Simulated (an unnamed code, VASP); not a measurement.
# Cross-check of W2NO2 (W2NO2 MXene monolayer) between VASP and the unnamed code, part 2 of 2

Wanted: the spread between two codes on one cell, functional and k mesh. Of the first pair: The structure shown is the start of the unnamed-code relaxation below; VASP solves that cell, so the two are compared at the walk's first step.

VASP 6.6.1 and the unnamed code.

So far: The structure; the unnamed code: relaxation, PBE with D3(BJ).

### Step 3. VASP: single point, PBE with D3(BJ), start cell, pair 1

Level of this step: PBE with D3(BJ), zero-moment start; plane waves and PAW (O, W, N) (VASP).

The same cell, functional, mesh and smearing now go to VASP, with its own data sets.

Lines of VASP's logs that name or quote its potential files are left out.

Input file INCAR:

```
SYSTEM = W2NO2
PREC = Accurate
ENCUT = 520
EDIFF = 1E-06
NELM = 200
ISMEAR = -1
SIGMA = 0.05
LREAL = .FALSE.
ALGO = Normal
GGA = PE
IVDW = 12
NBANDS = 23
ISPIN = 2
MAGMOM = -0 -0 -0 -0 -0
LASPH = .TRUE.
LMAXMIX = 4
LORBIT = 11
LWAVE = .FALSE.
LCHARG = .FALSE.
ISIF = 2
LDIPOL = .TRUE.
IDIPOL = 3
DIPOL = 0.5 0.5 0.5
LVHAR = .TRUE.
GGA_COMPAT = .FALSE.
NELMDL = -8
KPAR = 2
```

Input file POSCAR:

```
W2NO2
1.0
    3.0539080000      0.0000000000      0.0000000000
   -1.5269540000      2.6447620000      0.0000000000
    0.0000000000      0.0000000000     40.5570130000
O W N
2 2 1
Direct
    0.3333333964      0.6666667927      0.4413540021
    0.6666666036      0.3333332073      0.5586459979
    0.6666666036      0.3333332073      0.4702889732
    0.3333333964      0.6666667927      0.5297110268
    0.0000000000      0.0000000000      0.5000000123
```

Input file KPOINTS:

```
Automatic mesh
0
Gamma
12 12 1
0 0 0
```

PAW data sets: O, W and N (PBE family, release 64).

Started as:

```sh
> mpirun -np 2 vasp_std
```

Numbers of over 12 decimals in the logs are rounded to 6 here.

The program printed:

```text
[banner, memory and clock lines left out]
running    2 mpi-ranks, on    1 nodes
 distrk:  each k-point on    1 cores,    2 groups
 distr:  one band on    1 cores,    1 groups

 POSCAR found type information on POSCAR O W N
 POSCAR found :  3 types and       5 ions
 LDA part: xc-table for (Slater+PW92), standard interpolation
 POSCAR, INCAR and KPOINTS ok, starting setup
 FFT: planning ... GRIDC
 FFT: planning ... GRID_SOFT
 FFT: planning ... GRID
 WAVECAR not read
 entering main loop
       N       E                     dE             d eps       ncg     rms          rms(c)
DAV:   1     0.255244051380E+03    0.25524E+03   -0.10201E+04  1836   0.907E+02
DAV:   2    -0.132311354742E+02   -0.26848E+03   -0.25292E+03  2763   0.222E+02
DAV:   3    -0.547945896981E+02   -0.41563E+02   -0.40423E+02  2280   0.104E+02
DAV:   4    -0.562214094153E+02   -0.14268E+01   -0.13933E+01  2618   0.215E+01
DAV:   5    -0.562470208190E+02   -0.25611E-01   -0.25521E-01  2358   0.241E+00
DAV:   6    -0.562475470310E+02   -0.52621E-03   -0.52601E-03  2540   0.341E-01
DAV:   7    -0.562475602515E+02   -0.13221E-04   -0.13219E-04  2394   0.466E-02
DAV:   8    -0.562475607166E+02   -0.46506E-06   -0.46488E-06  2443   0.837E-03    0.468E+01
DAV:   9    -0.488354665655E+02    0.74121E+01   -0.38653E+01  2423   0.396E+01    0.162E+01
DAV:  10    -0.485552842598E+02    0.28018E+00   -0.70087E+00  2279   0.204E+01    0.144E+01
DAV:  11    -0.481570978246E+02    0.39819E+00   -0.18054E+00  2888   0.117E+01    0.204E+00
DAV:  12    -0.480971973908E+02    0.59900E-01   -0.26292E-01  2369   0.431E+00    0.316E-01
DAV:  13    -0.480998844796E+02   -0.26871E-02   -0.42496E-02  2313   0.130E+00    0.249E-01
DAV:  14    -0.480994826002E+02    0.40188E-03   -0.22582E-03  2409   0.352E-01    0.229E-01
[...]
DAV:  18    -0.480996752379E+02   -0.26347E-04   -0.14692E-06  1742   0.777E-03    0.191E-03
DAV:  19    -0.480997121425E+02   -0.36905E-04   -0.98092E-07  1872   0.430E-03    0.395E-03
DAV:  20    -0.480997695683E+02   -0.57426E-04   -0.26451E-06  2144   0.491E-03    0.193E-03
DAV:  21    -0.480997917100E+02   -0.22142E-04   -0.59420E-07  1760   0.245E-03    0.227E-03
DAV:  22    -0.480998126191E+02   -0.20909E-04   -0.12093E-06  1786   0.268E-03    0.479E-04
DAV:  23    -0.480998138939E+02   -0.12747E-05   -0.55620E-08  1602   0.101E-03    0.384E-04
DAV:  24    -0.480998151881E+02   -0.12943E-05   -0.27781E-08  1546   0.625E-04    0.213E-04
DAV:  25    -0.480998158766E+02   -0.68852E-06   -0.13644E-08  1532   0.421E-04
   1 F= -.49270034E+02 E0= -.49254462E+02  d E =-.311458E-01  mag=     0.0000
```

From OUTCAR (step 3):

```text
ion  position               nearest neighbor table
   1  0.333  0.667  0.441-   3 2.12   3 2.12   3 2.12
   2  0.667  0.333  0.559-   4 2.12   4 2.12   4 2.12
   3  0.667  0.333  0.470-   1 2.12   1 2.12   1 2.12   5 2.14   5 2.14   5 2.14   4 2.99   4 2.99
                             4 2.99
   4  0.333  0.667  0.530-   2 2.12   2 2.12   2 2.12   5 2.14   5 2.14   5 2.14   3 2.99   3 2.99
                             3 2.99
   5  0.000  0.000  0.500-   4 2.14   4 2.14   4 2.14   3 2.14   3 2.14   3 2.14

  LATTYP: Found a hexagonal cell.
 ALAT       =     3.0539080000
 C/A-ratio  =    13.2803650274

 Subroutine GETGRP returns: Found 12 space group operations
 (whereof 12 operations were pure point group operations)

The static configuration has the point symmetry D_3d.

 Found     19 irreducible k-points:

   k-points           NKPTS =     19   k-points in BZ     NKDIM =     19   number of bands    NBANDS=     23

   dimension x,y,z NGX =    24 NGY =   24 NGZ =  320
   dimension x,y,z NGXF=    48 NGYF=   48 NGZF=  640

   ENCUT  =  520.0 eV  38.22 Ry    6.18 a.u.   5.68  5.68 75.41*2*pi/ulx,y,z

   NELECT =      29.0000    total number of electrons

 k-points in reciprocal lattice and weights: Automatic mesh
   0.00000000  0.00000000  0.00000000       0.007
   0.08333333 -0.00000000  0.00000000       0.042
   0.16666667  0.00000000  0.00000000       0.042
   0.25000000  0.00000000  0.00000000       0.042
   0.33333333 -0.00000000  0.00000000       0.042
   0.41666667  0.00000000  0.00000000       0.042
   0.50000000  0.00000000  0.00000000       0.021
   0.08333333  0.08333333  0.00000000       0.042
   0.16666667  0.08333333  0.00000000       0.083
[...]
0.33333333  0.25000000  0.00000000       0.083
   0.33333333  0.33333333  0.00000000       0.014

 dipolmoment           0.000000      0.000000     -0.000002 electrons x Angstroem

 average (electrostatic) potential at core
       1 -80.4050       2 -80.4051       3 -51.2445       4 -51.2445       5 -74.8875

 E-fermi :  -3.5442

 spin component 1
 k-point     1 :       0.0000    0.0000    0.0000
  band No.  band energies     occupation
    ...
     13      -5.8632      1.00000
     14      -5.8632      1.00000
     15      -5.0038      1.00000
     16      -3.6408      0.87340
     17      -3.6408      0.87340
     18      -2.8752      0.00000
     19      -1.9669      0.00000
     20      -1.9669      0.00000
     21      -1.2129      0.00000
     22       0.9471      0.00000
    ...

 k-point     2 :       0.0833   -0.0000    0.0000
  band No.  band energies     occupation
    ...
     12      -7.4340      1.00000
     13      -5.8055      1.00000
     14      -5.5029      1.00000
     15      -4.8919      1.00000
     16      -3.5515      0.53614
     17      -3.5419      0.48835
     18      -2.8167      0.00000
     19      -2.0730      0.00000
     20      -1.9054      0.00000
     21      -0.8865      0.00000
    ...

 k-point     3 :       0.1667    0.0000    0.0000
  band No.  band energies     occupation
    ...
     11      -8.1460      1.00000
     12      -7.4189      1.00000
     13      -6.0727      1.00000
     14      -4.9279      1.00000
     15      -4.4477      1.00000
     16      -3.4164      0.07194
     17      -3.1777      0.00065
     18      -2.6107      0.00000
     19      -2.0300      0.00000
     20      -1.7583      0.00000
    ...

 k-point     4 :       0.2500    0.0000    0.0000
  band No.  band energies     occupation
    ...
     11      -8.3184      1.00000
     12      -7.8458      1.00000
     13      -6.3565      1.00000
     14      -4.3670      1.00000
     15      -3.9708      0.99980
     16      -3.4318      0.09553
     17      -2.6263      0.00000
     18      -2.2947      0.00000
     19      -1.5515      0.00000
     20      -1.3955      0.00000
    ...

 k-point     5 :       0.3333   -0.0000    0.0000
  band No.  band energies     occupation
    ...
     11      -8.2608      1.00000
     12      -7.9738      1.00000
     13      -6.5999      1.00000
     14      -3.7258      0.97419
     15      -3.7240      0.97330
     16      -3.3426      0.01742
     17      -2.2056      0.00000
     18      -2.0346      0.00000
     19      -1.2423      0.00000
     20      -0.3118      0.00000
    ...

 k-point     6 :       0.4167    0.0000    0.0000
  band No.  band energies     occupation
    ...
     10      -9.0082      1.00000
     11      -8.1374      1.00000
     12      -7.9485      1.00000
     13      -6.7075      1.00000
     14      -3.8574      0.99810
     15      -3.1011      0.00014
     16      -2.8558      0.00000
     17      -2.0154      0.00000
     18      -1.8841      0.00000
     19      -0.9413      0.00000
    ...

 Edisp (eV)   -1.17022

  Total      -2.70414    -2.70414    -3.81885     0.00000     0.00000    -0.00000
  in kB     -13.22609   -13.22609   -18.67817     0.00000     0.00000    -0.00000
  external pressure =      -15.04 kB  Pullay stress =        0.00 kB

  energy-cutoff  :      520.00
  volume of cell :      327.57
      direct lattice vectors                 reciprocal lattice vectors
     3.053908000  0.000000000  0.000000000     0.327449288  0.189052928  0.000000000
    -1.526954000  2.644762000  0.000000000     0.000000000  0.378105856  0.000000000
     0.000000000  0.000000000 40.557013000     0.000000000  0.000000000  0.024656648

 POSITION                                       TOTAL-FORCE (eV/Angst)
 -----------------------------------------------------------------------------------
      0.00000      1.76317     17.90000        -0.000000      0.000000      1.027738
      1.52695      0.88159     22.65701         0.000000      0.000000     -1.027738
      1.52695      0.88159     19.07352        -0.000000      0.000000     -0.475887
      0.00000      1.76317     21.48350        -0.000000      0.000000      0.475887
      0.00000      0.00000     20.27851        -0.000000      0.000000      0.000000
 -----------------------------------------------------------------------------------
    total drift:                                0.000000     -0.000000     -0.000579

  FREE ENERGIE OF THE ION-ELECTRON SYSTEM (eV)
  ---------------------------------------------------
  free  energy   TOTEN  =       -49.2700344555 eV

  energy  without entropy=      -49.2388886971  energy(sigma->0) =      -49.25446158

 vacuum level on the upper side and lower side of the slab         2.205         2.205

 total charge
# of ion       s       p       d       tot
------------------------------------------
    1        1.576   3.380   0.000   4.956
    2        1.576   3.380   0.000   4.956
    3        0.529   0.700   4.180   5.409
    4        0.529   0.700   4.180   5.409
    5        1.230   2.562   0.000   3.792
--------------------------------------------------
tot          5.440  10.722   8.359  24.522

 magnetization (x)
# of ion       s       p       d       tot
------------------------------------------
    1       -0.000  -0.000   0.000  -0.000
    2       -0.000  -0.000   0.000  -0.000
    3        0.000   0.000   0.000   0.000
    4        0.000   0.000   0.000   0.000
    5       -0.000   0.000   0.000   0.000
--------------------------------------------------
tot          0.000  -0.000   0.000   0.000

[... 1 further part left out ...]
```

This run allows spin, but its moments start at zero, where symmetry between the spins tends to hold them, although W can carry a moment. Its electron count is odd, so without a moment it is a metal by construction.

### Step 4. Comparison

Known differences besides the potentials themselves: the unnamed code cuts the interaction across the vacuum, VASP repeats the sheet with a dipole correction (LDIPOL); the data sets hold 45 valence electrons in the unnamed code (on its default PAW (the set named soft_2) files) and 29 in VASP; the cutoff is 420 eV in the unnamed code and 520 eV in VASP. Total energies have different zeros and are not compared.

Forces (eV/Å; atoms numbered as in POSCAR):

```tsv
atom	unnamed code x, y, z	VASP x, y, z
O1	0.000, 0.000, 1.044	0.000, 0.000, 1.028
O2	0.000, 0.000, -1.044	0.000, 0.000, -1.028
W3	0.000, 0.000, -0.483	0.000, 0.000, -0.476
W4	0.000, 0.000, 0.483	0.000, 0.000, 0.476
N5	0.000, 0.000, 0.000	0.000, 0.000, 0.000
```

The forces differ by 6.4 meV/Å r.m.s., which is 1.5 % of the r.m.s. force of 0.414 eV/Å (both taken over all components). Moments aren't recorded for both runs of this pair, so they may hold unlike magnetic states. Where the cell holds vacuum, a pressure given here is an average over it and none of the material.

### Step 5. The unnamed code: relaxation, PBE with D3(BJ)

This run makes the geometry at which the two programs are then compared.

The structure compared here is the end of the unnamed-code relaxation.

This is the run of step 2 again, met here at its other cell.

### Step 6. VASP: single point, PBE with D3(BJ), relaxed cell, pair 2

The same cell, functional, mesh and smearing now go to VASP, with its own data sets.

INCAR is that of step 3.

Input file POSCAR:

```
W2NO2
1.0
    3.1715457691      0.0000000000      0.0000000000
   -1.5857728846      2.7466392053      0.0000000000
    0.0000000000      0.0000000000     40.5570130463
O W N
2 2 1
Direct
    0.3333333333      0.6666666667      0.4486893820
    0.6666666667      0.3333333333      0.5513106180
    0.6666666667      0.3333333333      0.4744658022
    0.3333333333      0.6666666667      0.5255341978
    0.0000000000      0.0000000000      0.5000000000
```

KPOINTS is that of step 3.

Started as:

```sh
> mpirun -np 2 vasp_std
```

The program printed:

```text
[... set-up lines as in an earlier step ...]
 entering main loop
       N       E                     dE             d eps       ncg     rms          rms(c)
DAV:   1     0.257464964923E+03    0.25746E+03   -0.10185E+04  1908   0.901E+02
DAV:   2    -0.127889595254E+02   -0.27025E+03   -0.25499E+03  2745   0.219E+02
DAV:   3    -0.556139138987E+02   -0.42825E+02   -0.41964E+02  2276   0.105E+02
DAV:   4    -0.569771157856E+02   -0.13632E+01   -0.13460E+01  2592   0.214E+01
[...]
DAV:  25    -0.488053818236E+02   -0.35025E-05   -0.85463E-08  1575   0.860E-04    0.143E-04
DAV:  26    -0.488053829751E+02   -0.11515E-05   -0.24583E-08  1588   0.550E-04    0.129E-04
DAV:  27    -0.488053835054E+02   -0.53034E-06   -0.12083E-08  1574   0.373E-04
   1 F= -.49939530E+02 E0= -.49927635E+02  d E =-.237902E-01  mag=     0.0000
```

OUTCAR, selected parts (step 6):

```text
 Edisp (eV)   -1.13415

  Total       0.14410     0.14410    -0.13089    -0.00000     0.00000     0.00000
  in kB       0.65351     0.65351    -0.59358    -0.00000     0.00000     0.00000
  external pressure =        0.24 kB  Pullay stress =        0.00 kB

 POSITION                                       TOTAL-FORCE (eV/Angst)
 -----------------------------------------------------------------------------------
     -0.00000      1.83109     18.19750         0.000000     -0.000000     -0.025259
      1.58577      0.91555     22.35951        -0.000000     -0.000000      0.025259
      1.58577      0.91555     19.24292        -0.000000      0.000000      0.076587
     -0.00000      1.83109     21.31410        -0.000000     -0.000000     -0.076587
      0.00000      0.00000     20.27851        -0.000000     -0.000000      0.000000
 -----------------------------------------------------------------------------------
    total drift:                                0.000000      0.000000     -0.000000

  FREE ENERGIE OF THE ION-ELECTRON SYSTEM (eV)
  ---------------------------------------------------
  free  energy   TOTEN  =       -49.9395302292 eV

  energy  without entropy=      -49.9157400436  energy(sigma->0) =      -49.92763514

 magnetization (x)
# of ion       s       p       d       tot
------------------------------------------
    1       -0.000  -0.000   0.000  -0.000
    2       -0.000  -0.000   0.000  -0.000
    3        0.000   0.000   0.000   0.000
    4        0.000   0.000   0.000   0.000
    5       -0.000   0.000   0.000   0.000
--------------------------------------------------
tot         -0.000  -0.000   0.000   0.000

[... 1 part as in an earlier step ...]

[... 2 further parts left out ...]
[key lines of the parts left out:]
E-fermi :  -3.6680
```

### Step 7. Comparison

What differs besides the data sets and the points named for the pairs above, as far as they apply: the data sets hold 45 valence electrons in the unnamed code (on its default PAW (the set named soft_2) files) and 29 in VASP. Total energies have different zeros and are not compared.

Forces (eV/Å; atoms numbered as in POSCAR):

```tsv
atom	unnamed code x, y, z	VASP x, y, z
O1	0.000, 0.000, 0.000	0.000, 0.000, -0.025
O2	0.000, 0.000, 0.000	0.000, 0.000, 0.025
W3	0.000, 0.000, 0.001	0.000, 0.000, 0.077
W4	0.000, 0.000, -0.001	0.000, 0.000, -0.077
N5	0.000, 0.000, 0.000	0.000, 0.000, 0.000
```

The forces differ by 29 meV/Å r.m.s., where the r.m.s. force is 0.000 eV/Å in the unnamed code and 0.029 eV/Å in VASP: the atoms lie near their places of rest in the unnamed code, so a percentage would say little (all taken over all components). Where the cell holds vacuum, a pressure given here is an average over it and none of the material.

### Step 8. What came out

* r.m.s. force difference (single point, PBE with D3(BJ), start cell, pair 1): 1.5 % of the r.m.s. force
* r.m.s. force difference (single point, PBE with D3(BJ), relaxed cell, pair 2): 29 meV/Å

The r.m.s. force difference is 29 meV/Å (single point, PBE with D3(BJ), relaxed cell, pair 2), beyond the 12 meV/Å picked in this series as the mark of a large difference. The data sets hold unlike numbers of valence electrons (45 in the unnamed code and 29 in VASP), so part of the differences may come from the potentials. What causes the difference of the single point, PBE with D3(BJ), relaxed cell, pair 2 pair stays open here. How closely two codes agree says nothing of how well the functional describes the real material.

[Lines on the potential files, build, host, timing and source positions are cut from VASP's logs without a mark.]

[Logs are printed without paths, hosts, clocks, repeated set-up lines and the standing remarks that a program may print on its own settings, such as how far it seeks lower states.]

[Hosts, paths, dates, database ids (printed as entryN), source tags and the programs' standing remarks are cut or masked in the printed files.]

[VASP runs that did not converge can be left out without a line of their own.]
